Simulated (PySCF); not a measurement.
Gas-phase reaction: ZnBr2 + 2 Cl = ZnCl2 + Br2

Method: PySCF energies plus ideal-gas RRHO corrections (1 bar). † marks an energy on the PBE0/def2-TZVP geometry and frequencies; other levels use their own. MP2 and CCSD(T) freeze the core. 6-31G* has spherical d functions here. Open shells (unrestricted): Cl (multiplicity 2); the rest are closed-shell singlets. Spin-orbit splitting is ignored; it lowers the true energy and changes the entropy of Cl. B3LYP is the form with VWN-RPA correlation. Br, Zn: all electrons, no relativistic terms. MP2 isn't extrapolated to the basis-set limit. CCSD(T) isn't extrapolated to the basis-set limit.

```
level                ΔH°(298 K), kJ
-------------------  --------------
B3LYP/6-31G*                      …
CCSD(T)/def2-SVP†              -208
CCSD(T)/def2-TZVPP†               …
MP2/def2-SVP†                  -216
MP2/def2-TZVPP†                -290
PBE/def2-TZVP†                    …
ωB97X-V/def2-TZVP†             -291
```

Question: Fill in the missing entries.

Answer: 
- B3LYP/6-31G*, ΔH°(298 K), kJ: -259
- CCSD(T)/def2-TZVPP†, ΔH°(298 K), kJ: -268
- PBE/def2-TZVP†, ΔH°(298 K), kJ: -319
